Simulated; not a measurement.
# Phonons of TaAl2 in the C11b ordering, part 3 of 3

Question: is the lattice of TaAl2 in the C11b ordering stable, and if so, what are its coupling constant and resistivity?

DFT PBE, scalar-relativistic, plane waves, PAW.

So far, highest frequency, solved or plainly interpolated (cm⁻¹): step 4 (lattice stability: q 2×2×2, k 6×6×6) 343. Also lowest on path (cm⁻¹): step 4 -126. The relaxed cell has a = 3.133, c = 10.064 Å (conventional setting).

The structure was built from a prototype and need not be the compound's stable phase.

## (5) Phonons by linear response: q 2×2×2, k 8×8×8

An imaginary mode on so few k-points may come from the sampling, so the phonons are repeated with another k mesh.

input.yaml reads:

```yaml
crystal:
  lattice:
    - [3.1330747708, 0.0, -1.6082e-06]
    - [0.0, 3.1330747708, -1.6082e-06]
    - [1.5665399683, 1.5665399683, 5.0319455451]
  atoms:
    - { symbol: Ta, position: [0.0, 0.0, 0.0] }
    - { symbol: Al, position: [0.6716365524, 0.6716365524, 0.6567268951] }
    - { symbol: Al, position: [0.3283634476, 0.3283634476, 0.3432731049] }
kpoints:
  mp_grid: { grid: [8, 8, 8] }
hamiltonian:
  xc: pbe
scf:
  occupations: { method: methfessel_paxton, width: 0.2 }
output:
  eigenvalues: true
phonons:
  method: dfpt
  qmesh: [2, 2, 2]
  temperatures: { t_max: 1000, t_step: 50 }
  qpath:
    path:
      - [[0.0, 0.0, 0.0], [0.5, 0.5, 0.5], [0.5, 0.5, 0.75], [0.5, 0.0, 0.5], [0.0, 0.0, 0.0], [0.0, 0.0, 0.5], [0.45154045, 0.0, 0.72577022]]
      - [[0.54845955, 0.0, 0.27422978], [0.0, 0.0, 0.0]]
      - [[0.5, 0.5, 0.5], [0.54845955, 0.45154045, 0.5]]
      - [[0.45154045, 0.45154045, 0.95154045], [0.0, 0.0, 0.5]]
    npoints: 10
```

The mesh is denser.

Launch:

```console
dft run input.yaml --threads 4 --pin off --max-ram 8192MiB --backend cpu --events-out ev --progress --plain --runs-dir out
```

Numbers of over 12 decimals in the logs are rounded to 6 here.

What it wrote:

```text
[...]
Crystal: 3 atoms, lattice volume = 49.394 Å³
Basis set: ecut = 420 eV, 957 PW (Γ), exchange–correlation on 80×80×80 points (8 copies of the dense FFT grid, shifted against one another)
Bands: 14, of which v1, the nominal top of the filled ones, is band 10 counted from 1 (9 counted from 0)
Symmetry: 16 space group operations
k-points: 59 of 512
[...]
SCF iter   1: F=—  HF=-11007.436687 eV  |F-HF|=—  |Δ(HF+E_count)|=         —  Δρ=5.00e-3  dr2=1.47e-2  ethr=1.77e-3  ⟨swp⟩=5.0  Hψ=4602  notcnv=0
[...]
SCF iter   8: F=-11007.433940 eV  HF=-11007.433940 eV  |F-HF|=9.09e-12  |Δ(HF+E_count)|=  1.46e-11  S|Δr|=    0.00e0  Δρ=3.56e-8  dr2=1.08e-12  ethr=1.00e-12  ⟨swp⟩=5.9  Hψ=3372  notcnv=0
SCF 1 converged in 8 iterations: F = -11007.433940 eV  dr2 = 1.08e-12
[...]
SCF converged after 8 iterations
[...]
Free energy (F): -11007.433940 eV
[...]
Internal energy: -11007.436883 eV  (E = F + TS)
E sigma→0 (E₀):  -11007.434676 eV
Entropy (-TS):   0.002943 eV (0.981 meV/atom)
Fermi energy:    12.237871 eV
[...]
--- Band table (eV; the first three rows and the last of 59) ---
  k-point 0: bands = [... 6 lower, 8.3932, 10.2071, 12.8504, 12.8504, 14.6597, 15.4809, 16.7568, 18.5473]
  k-point 1: bands = [... 6 lower, 8.9895, 10.1898, 12.9153, 12.9153, 14.5829, 15.4835, 16.9062, 17.7284]
  k-point 2: bands = [... 6 lower, 9.8053, 10.1491, 13.0933, 13.0933, 14.4763, 15.4898, 16.8261, 16.8261]
  k-point 58: bands = [... 6 lower, 8.4901, 9.5914, 11.2393, 11.2393, 11.5603, 13.6738, 15.7525, 15.7525]
[...]
ASR residual: 1.788e-5 → 0.000e0 eV/Å²; symmetrization residual: 2.838e-6 eV/Å²
  ASR residual per site (eV/Å²): 5.87e-6 1.79e-5 1.79e-5
  Γ frequencies (cm⁻¹): 0.00 0.00 0.00 208.57 208.57 250.61 285.89 285.89 323.94
--- Phonons (arbitrary-q DFPT): 4 irreducible q on the 2×2×2 mesh ---
[...]
interpolated dispersion: 94 rows × 9 modes
[...]
```

Elapsed: 64 s, on 4 threads of Intel Xeon Platinum 8259CL at 2.50GHz (Skylake/Cascade Lake), shared host; peak memory 0.88 GiB; 4 min of CPU time.

Numbers from this step:

| Quantity | Value |
| --- | --- |
| share of imaginary modes in the plain interpolation between solved wavevectors | 0.1235 |
| highest frequency, solved or plainly interpolated | 348.9 cm⁻¹ |

Solved on the 2×2×2 mesh alone; all other wavevectors are interpolated. The phonon branches at the labelled points (cm⁻¹):

| point | branch 1 | branch 2 | branch 3 | branch 4 | branch 5 | branch 6 | branch 7 | branch 8 | branch 9 |
| --- | --- | --- | --- | --- | --- | --- | --- | --- | --- |
| Γ | 0 | 0 | 0 | 209 | 209 | 251 | 286 | 286 | 324 |
| halfway | -62 | -23 | 114 | 182 | 213 | 229 | 302 | 307 | 330 |
| X | -78 | 37 | 152 | 161 | 198 | 263 | 281 | 309 | 315 |
| halfway | -73 | -12 | 152 | 168 | 194 | 264 | 280 | 310 | 314 |
| P | -55 | -55 | 152 | 182 | 182 | 266 | 279 | 312 | 312 |
| halfway | -69 | 29 | 105 | 188 | 198 | 259 | 274 | 323 | 329 |
| N | -112 | 71 | 95 | 188 | 238 | 243 | 247 | 341 | 342 |
| halfway | -12 | 53 | 87 | 196 | 206 | 214 | 276 | 324 | 338 |
| Γ | 0 | 0 | 0 | 209 | 209 | 251 | 286 | 286 | 324 |
| halfway | 59 | 64 | 64 | 198 | 198 | 224 | 290 | 290 | 339 |
| M | 91 | 97 | 97 | 183 | 183 | 197 | 293 | 293 | 349 |
| halfway | -72 | 33 | 91 | 202 | 219 | 226 | 281 | 313 | 340 |
| S | -111 | 50 | 75 | 220 | 228 | 238 | 250 | 339 | 341 |
| jump to S0 | -111 | 50 | 75 | 220 | 228 | 238 | 250 | 339 | 341 |
| halfway | 24 | 48 | 101 | 194 | 194 | 217 | 274 | 330 | 338 |
| Γ | 0 | 0 | 0 | 209 | 209 | 251 | 286 | 286 | 324 |
| jump to X | -78 | 37 | 152 | 161 | 198 | 263 | 281 | 309 | 315 |
| halfway | -76 | 37 | 152 | 161 | 196 | 264 | 280 | 310 | 315 |
| R | -70 | 38 | 149 | 163 | 191 | 268 | 277 | 313 | 315 |
| jump to G | -70 | 38 | 149 | 163 | 191 | 268 | 277 | 313 | 315 |
| halfway | -51 | 68 | 69 | 189 | 194 | 248 | 296 | 310 | 336 |
| M | 91 | 97 | 97 | 183 | 183 | 197 | 293 | 293 | 349 |

The phonon branches as a text plot (rows in cm⁻¹; labels by their first letter):

```
    339 |   ***          *********   ****************     *******
    320 |***   ***********      * ***      **      *********
    301 | ***********            **    ****          *    *******
    282 |**     *********       *******  ****      *******
    262 |       ***********   **             ** ***    *****
    243 |**    *          ****    ****       ****     *     **
    224 |  *  *            *  ** *    *    ***** ** **        *
    205 |***********     **    **************   *******      ****
    186 |    *****  ***********        ****       **   *  *******
    166 |         ***                                  ****
    147 |          ***                                 **
    128 |        **   **                                 *
    109 |    ****       **                       **       *
     90 |   *             *******      *******  *  *       *  ***
     70 |   *              ****  *    *  **   ***   *       ** *
     51 |  * *           **    ** *   *   *      *****   *** ***
     32 | *       **             *** *     *  *    *** ** *
     13 |                          **       **       *   *
     -6 |**                     *                     *       *
    -26 |  *  *  *  *   *                                  *
    -45 |   ** **     **       *                  *     *   **
    -64 |     ***   **  *                  *     *
    -83 |        ***     *    *             *   *      *
   -102 |                 ****               ***
         Γ         X P      N       Γ   M    S|S     ΓR|G       M
```

Lowest modes at the softest wavevector of the mesh. The modes at q = (0.000, 0.500, 0.500) (shares of kinetic energy by element, %) (negative means imaginary):

```csv
mode,frequency (cm⁻¹),Ta %,Al %
1,-112.0,72,28
2,70.9,99,1
3,95.3,92,8
4,187.9,0,100
5,238.3,31,69
6,242.6,0,100
```

Displacements in mode 1 (-112.0 cm⁻¹), the largest set to 1, in the home cell:
```
Ta1 0.00 0.96 0.32
Al2 0.00 0.56 1.00
Al3 0.00 0.56 1.00
```

Displacements in mode 2 (70.9 cm⁻¹), the largest set to 1, in the home cell:
```
Ta1  1.00  0.00  0.00
Al2 -0.13  0.00  0.00
Al3 -0.13  0.00  0.00
```

The modes has structure finer than the step of the table below, so its rows give means over 10 cm⁻¹, whole bins alone (the curve runs from -122 to 369 cm⁻¹). Peaks (cm⁻¹: height): Al 193.0: 0.0540, 279.5: 0.0314, 335.0: 0.0712; Ta -63.2: 0.0141, 57.2: 0.0204, 78.8: 0.0221, 205.4: 0.00837.

Phonopy on the run's constants, 19x19x11 mesh, Gaussian sigma 3.5 cm⁻¹. Modes against wavenumber; means over each step; values in 1/cm⁻¹/cell:

```
wavenumber (cm⁻¹)       Al       Ta
             -110  0.00131  0.00357
             -100  0.00194  0.00570
              -90  0.00188  0.00624
              -80  0.00206  0.00748
              -70  0.00284   0.0108
              -60  0.00322   0.0132
              -50  0.00268   0.0122
              -40  0.00226   0.0113
              -30  0.00176  0.00837
              -20  0.00120  0.00563
              -10   7.3e-4  0.00346
                0   3.5e-4  0.00164
               10   7.5e-4  0.00365
               20  0.00108  0.00517
               30  0.00140  0.00713
               40  0.00215   0.0118
               50  0.00282   0.0169
               60  0.00288   0.0196
               70  0.00202   0.0180
               80  0.00234   0.0213
               90  0.00238   0.0174
              100  0.00270   0.0155
              110  0.00312   0.0127
              120  0.00199  0.00526
              130  0.00107  0.00277
              140   5.6e-4  0.00203
              150   1.8e-4  0.00110
              160   8.3e-4   1.4e-4
              170  0.00589   7.4e-4
              180   0.0208  0.00333
              190   0.0479  0.00665
              200   0.0491  0.00765
              210   0.0378  0.00725
              220   0.0233  0.00461
              230   0.0165  0.00320
              240   0.0163  0.00278
              250   0.0209  0.00236
              260   0.0244  0.00193
              270   0.0281  0.00169
              280   0.0307  0.00141
              290   0.0281   1.0e-3
              300   0.0161   5.0e-4
              310   0.0281   7.2e-4
              320   0.0420   8.8e-4
              330   0.0546  0.00118
              340   0.0531  0.00161
              350  0.00551   2.4e-4
              360   3.2e-5   1.7e-6
```

No LO-TO term; unit eigenvectors of the mass-weighted matrix. Modes at Γ, with each element's share of the kinetic energy:

```csv
mode,frequency (cm⁻¹),symmetry,Ta %,Al %
1,0.0,unnamed,77,23
2,0.0,unnamed,77,23
3,0.0,unnamed,77,23
4,208.6,Eu,23,77
5,208.6,Eu,23,77
6,250.6,A2u,23,77
7,285.9,Eg,0,100
8,285.9,Eg,0,100
9,323.9,A1g,0,100
```

Displacements in mode 5 (208.6 cm⁻¹), the largest set to 1:
```
Ta1 -0.30  0.16  0.00
Al2  1.00 -0.53  0.00
Al3  1.00 -0.53  0.00
```

Displacements in mode 9 (323.9 cm⁻¹), the largest set to 1:
```
Ta1  0.00  0.00  0.00
Al2  0.00  0.00  1.00
Al3  0.00  0.00 -1.00
```

Among the solved wavevectors the lowest mode, translations apart, is -112 cm⁻¹, imaginary.

## (6) What came out

| Quantity | Value |
| --- | --- |
| phonon run of the rows without a label of their own | PBE, q 2×2×2, k 8×8×8 |
| softest mode on the q mesh | -112 cm⁻¹ at q = (0, 0.5, 0.5) |
| highest frequency, solved or plainly interpolated | 349 cm⁻¹ |

The lattice is dynamically unstable at this level: a mode at q = (0, 0.5, 0.5) is imaginary, 112i cm⁻¹, so no harmonic coupling constant or resistivity is defined for this structure. These meshes are coarse, and single modes of a metal can move by tens of cm⁻¹ with the k mesh. Spin–orbit coupling, left out here, matters for Ta. The structure was built by hand as an ordered model, and its stability against other phases was not tested.

[Logs are printed without paths, hosts, clocks, repeated set-up lines and the standing remarks that a program may print on its own settings, such as how far it seeks lower states.]

[Hosts, paths, dates, database ids (printed as entryN), source tags and the programs' standing remarks are cut or masked in the printed files.]
